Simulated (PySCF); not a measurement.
Gas-phase reaction: CO + 3 C3H8 ⇌ CH3CHO (ethanal) + 2 C4H10 (isobutane)

Energies from PySCF, thermal terms from the rigid-rotor harmonic-oscillator model, ideal gas at 1 bar. Table values come from the NASA 1993 polynomials. † marks an energy on the PBE0/def2-TZVP geometry and frequencies; other levels use their own. All species are closed-shell singlets.

ωB97M-V/def2-TZVP† gives ΔH°(298 K) = -7.5 kJ.

What does PBE0/def2-TZVP give, and where does the table lie?

PBE0/def2-TZVP: -28.4 kJ. Table: -11.6 kJ.
